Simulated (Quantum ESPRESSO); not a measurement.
Tl$_{2}$SnCl$_{6}$ (changed cell): field gradients at the nuclei

```
SnTl2Cl6
1.0
    0.00000     5.05898     4.90872
    5.05898     0.00000     4.90872
    5.05898     5.05898     0.00000
Tl Sn Cl
2 1 6
Direct
  0.75000   0.75000   0.75000
  0.25000   0.25000   0.25000
  0.00000   0.00000   0.00000
  0.75044   0.75044   0.24956
  0.24956   0.24956   0.75044
  0.24348   0.75652   0.75652
  0.75652   0.24348   0.24348
  0.75652   0.24348   0.75652
  0.24348   0.75652   0.24348
```
The cell was made here from a computed Materials Project entry: strained by -2 % along the cube axis and by +1 % across it, atoms relaxed (PBE without dispersion, pw.x of a modified build of Quantum ESPRESSO, symmetry kept). The parent is Tl2SnCl6 in Fm-3m; whether this form has been observed was not checked. Stability against distortions was not tested.

Principal values are ordered |Vxx| ≤ |Vyy| ≤ |Vzz|, η = (Vxx − Vyy)/Vzz, and C_Q = eQVzz/h is given by its size. Cores are frozen. Against all-electron runs on small test molecules, this scheme's |Vzz| missed by −3 to −9 % on Cl. Tl, Sn had no test against all-electron runs. Spin–orbit coupling is left out, a limit on Tl, Sn. The structure is static (0 K, no zero-point motion).

Quadrupole moments taken as inputs (sizes, barn, from the tables of PySCF and pymatgen): ³⁵Cl 0.0817.

What do the calculations give at each independent site (field gradients by the PAW reconstruction of the field gradient on a scalar-relativistic PBE ground state (Quantum ESPRESSO, JTH datasets), 25 Ha, k-mesh 4×4×4 through Γ)?


| site | site symmetry | Vzz (a.u.) | η_Q | ∣C_Q∣ (MHz) |
|---|---|---|---|---|
| Tl (atoms 1, 2) | -4m2 | -0.033 | 0.00 | – |
| Sn (atom 3) | 4/mmm | -0.122 | 0.00 | – |
| Cl1 (atoms 4, 5) | 4mm | 1.638 | 0.00 | 31.4 (³⁵Cl) |
| Cl2 (atoms 6, 7, 8, 9) | m2m | 1.549 | 0.04 | 29.7 (³⁵Cl) |
